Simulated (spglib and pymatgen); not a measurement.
Nd₃InS₆ in P2₁2₁2

Space group P2₁2₁2 (No. 18); a = 13.8147 Å, b = 16.8256 Å, c = 3.9969 Å, α = β = γ = 90.00°

```csv
atom,site,symmetry,x,y,z
Nd,4c,1,0.0364,0.7780,0.2535
Nd,4c,1,0.2519,0.1089,0.7401
Nd,4c,1,0.1917,0.3566,0.2535
In,2b,..2,0.5000,0.0000,0.2453
In,2a,..2,0.0000,0.0000,0.5985
S,4c,1,0.1017,0.0889,0.2356
S,4c,1,0.6883,0.0180,0.2451
S,4c,1,0.3934,0.3898,0.2478
S,4c,1,0.3222,0.2172,0.2429
S,4c,1,0.6143,0.2440,0.2477
S,4c,1,0.0201,0.6025,0.2546
```

### Question
What layers does a cut along (001) meet, and what is the surface unit cell?

### Answer
Surface mesh 13.815 Å × 16.826 Å, angle 90.0°, area 232.44 Å². The stacking repeats (up to a lateral shift) every 3.997 Å. Layers (atoms within 0.1 Å grouped), per mesh:

```
layer  height (Å)       atoms  gap to next (Å)
-----  ----------  ----------  ---------------
1            0.05  S12 In Nd6             0.61
2            0.66          In             0.79
3            1.45          In             0.61
4            2.06  Nd6 S12 In             1.99
```

Coordinates from mp-1198756 of the Materials Project (computed, not measured). Analysis: spglib and pymatgen, 0.01 Å.
